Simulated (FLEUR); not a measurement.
A self-consistent single point of BaS (Fm-3m, 2 atoms in the cell) with FLEUR.

Computed with PBEsol, all-electron FLAPW (FLEUR), scalar-relativistic valence.

The change in words: lattice scaled by 0.98; Kmax: 4 1/bohr → 3.1 1/bohr; Gmax: 20 1/bohr → 15.5 1/bohr; GmaxXC: 20 1/bohr → 15.5 1/bohr. Reference geometry:
```
CELL_PARAMETERS angstrom
      0.00000     3.20458     3.20458
      3.20458     0.00000     3.20458
      3.20458     3.20458     0.00000
ATOMIC_POSITIONS crystal
  Ba 0.00000 0.00000 0.00000
  S  0.50000 0.50000 0.50000
```

Reference input (self-consistent single point, DFT, PBEsol, all-electron FLAPW (FLEUR), scalar-relativistic valence): Kmax = 4 1/bohr; GmaxXC = 20 1/bohr; xcFunctional = PBEs; jspins = 1; l_soc = F; mode = hist; fermiSmearingEnergy = 0.00073499 Htr; mesh (inpgen div1-3) = 3 3 3; inpgen gamma flag = false; Gmax = 20 1/bohr; numbands = 0; maxIterBroyd = 15. This run's input differs from it in these lines:

```diff
@@ -6,3 +6,3 @@
 0.7071067812 0.7071067812 0.0000000000
-8.5641775107
+8.3928931587
 1.0 1.0 1.0
@@ -24,3 +24,3 @@
    <calculationSetup>
-      <cutoffs Kmax="4.0" Gmax="20.0" GmaxXC="20.0" numbands="0"/>
+      <cutoffs Kmax="3.1" Gmax="15.5" GmaxXC="15.5" numbands="0"/>
       <scfLoop itmax="100" minDistance="0.00001" maxIterBroyd="15" imix="Anderson" alpha="0.05" precondParam="0.0" spinf="2.0"/>
@@ -44,5 +44,5 @@
          <bravaisMatrix>
-            <row-1>    0.0000000000000000     6.0557879932165060     6.0557879932165060</row-1>
-            <row-2>    6.0557879932165060     0.0000000000000000     6.0557879932165060</row-2>
-            <row-3>    6.0557879932165060     6.0557879932165060     0.0000000000000000</row-3>
+            <row-1>    0.0000000000000000     5.9346716664038581     5.9346716664038581</row-1>
+            <row-2>    5.9346716664038581     0.0000000000000000     5.9346716664038581</row-2>
+            <row-3>    5.9346716664038581     5.9346716664038581     0.0000000000000000</row-3>
          </bravaisMatrix>
```

The program printed (abridged):

```
 Iteration:     1   Distance:       6.31924717 me/bohr^3
 Iteration:     2   Distance:       5.62328660 me/bohr^3
 Iteration:     3   Distance:       2.48063904 me/bohr^3
 Iteration:     4   Distance:       1.38379829 me/bohr^3
 Iteration:     5   Distance:       0.44135741 me/bohr^3
   [... 6 lines left out ...]
 Iteration:    12   Distance:       0.00013276 me/bohr^3
 Iteration:    13   Distance:       0.00002005 me/bohr^3
 Iteration:    14   Distance:       0.00001364 me/bohr^3
 Iteration:    15   Distance:       0.00000336 me/bohr^3
 Run finished successfully
 Stop message:
   Structural relaxation: Done

[file out, last iteration]
             iter=     16
[...]
          total density-effective poten   -1.4312600130E+04
          total charge density-energy d   -2.2020815242E+02
 Updated energy parameters for spin:           1
[...]
 fermi energy and band-weighting factors:

[...]
FERMIE:
          first approx. to ef    (T=0)  :   0.190563 htr   (energy of the highest occ. eigenvalue)
          number of occ. states  (T=0)  :         52
          first approx. to seigv (T=0)  : -30.204117 htr
          sum of weights of occ. states :  13.000000
          sum of semicore charge        :   0.000000 e
FERHIS:  Fermi-Energy by histogram:
          bandgap                     :   0.084353 htr
   [... lines left out ...]
          charge neutrality (T=0)     :   0.000000    (zero if the highest occ. eigenvalue is "entirely" occupied)
 Direct bandgap for spin            1 :    8.9013498312617151E-002  Htr
 ---->    free energy=                     -8534.8952007981 htr
   [... lines left out ...]
      extrapolation for T->0
 ---->    total electron energy=           -8534.8952007981 htr
 ***** TOTAL FORCES ON ATOMS *****
 TOTAL FORCE FOR ATOM TYPE=  1  X=  0.000   Y=  0.000   Z=  0.000
                       FX_TOT= 0.000000 FY_TOT= 0.000000 FZ_TOT= 0.000000
 TOTAL FORCE FOR ATOM TYPE=  2  X=  5.935   Y=  5.935   Z=  5.935
                       FX_TOT= 0.000000 FY_TOT= 0.000000 FZ_TOT= 0.000000
 Structural relaxation: Done
```

The run converged in 15 iterations. FLEUR gives forces in its relaxation mode, with a further iteration, so its stop message speaks of a relaxation. Against the reference run the free energy goes up by 10.7 meV/atom and the gap on the mesh goes from 2.386 to 2.295 eV.

The starting cell has typed, rounded lattice constants, without a prior relaxation at this level. Its lattice was rescaled by up to half a per cent. For this run, on top of that: lattice scaled by 0.98. Values depend on the basis (sphere radii, cutoffs, local orbitals), which need not be converged.
